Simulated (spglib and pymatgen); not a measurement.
**Ho(MnAl2)4 in I4/mmm**

Space group I4/mmm (No. 139); a = b = 8.804 Å, c = 5.201 Å, α = β = γ = 90.00°

```
atom  site  symmetry       x       y       z
----  ----  --------  ------  ------  ------
Ho      2a     4/mmm  0.0000  0.0000  0.0000
Mn      8f     ..2/m  0.2500  0.2500  0.2500
Al      8i      m2m.  0.0000  0.3415  0.0000
Al      8j      m2m.  0.0000  0.2254  0.5000
```

Question: Expand the sites to the full conventional cell.

Answer: 26 atoms, in fractional coordinates:

```
atom       x       y       z
----  ------  ------  ------
Ho    0.0000  0.0000  0.0000
Ho    0.5000  0.5000  0.5000
Mn    0.2500  0.2500  0.2500
Mn    0.2500  0.2500  0.7500
Mn    0.2500  0.7500  0.2500
Mn    0.2500  0.7500  0.7500
Mn    0.7500  0.2500  0.2500
Mn    0.7500  0.2500  0.7500
Mn    0.7500  0.7500  0.2500
Mn    0.7500  0.7500  0.7500
Al    0.0000  0.3415  0.0000
Al    0.0000  0.6585  0.0000
Al    0.1585  0.5000  0.5000
Al    0.3415  0.0000  0.0000
Al    0.5000  0.1585  0.5000
Al    0.5000  0.8415  0.5000
Al    0.6585  0.0000  0.0000
Al    0.8415  0.5000  0.5000
Al    0.0000  0.2254  0.5000
Al    0.0000  0.7746  0.5000
Al    0.2254  0.0000  0.5000
Al    0.2746  0.5000  0.0000
Al    0.5000  0.2746  0.0000
Al    0.5000  0.7254  0.0000
Al    0.7254  0.5000  0.0000
Al    0.7746  0.0000  0.5000
```

Coordinates from mp-1103844 of the Materials Project (computed, not measured). (spglib and pymatgen; tolerance 0.01 Å.)
